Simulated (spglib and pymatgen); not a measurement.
Sr$_{3}$Fe$_{2}$Cu$_{2}$S$_{2}$O$_{5}$: a form to analyse

Sr$_{3}$Fe$_{2}$Cu$_{2}$S$_{2}$O$_{5}$: tetragonal, a = 3.9652 Å, b = 3.9652 Å, c = 26.6583 Å, α = 90.00°, β = 90.00°, γ = 90.00°.

**Question.** Give the spacings of the planes (103) and (1 0 -1) and the angle between them.

**Answer.** d(103) = 3.621 Å, d(1 0 -1) = 3.922 Å, angle between normals 32.5°; both lie in the zone [010].

**Question.** Give the spacings of the planes (312) and (2 1 -2) and the angle between them.

**Answer.** d(312) = 1.248 Å, d(2 1 -2) = 1.758 Å, angle between normals 15.3°; both lie in the zone [-4 10 1].

**Question.** Compute d for (111) and (3 1 -2) and their interplanar angle.

**Answer.** d(111) = 2.788 Å, d(3 1 -2) = 1.248 Å, angle between normals 28.9°; both lie in the zone [-3 5 -2].

Structure: Materials Project mp-505310, relaxed with DFT. Analysis: spglib and pymatgen, 0.01 Å.
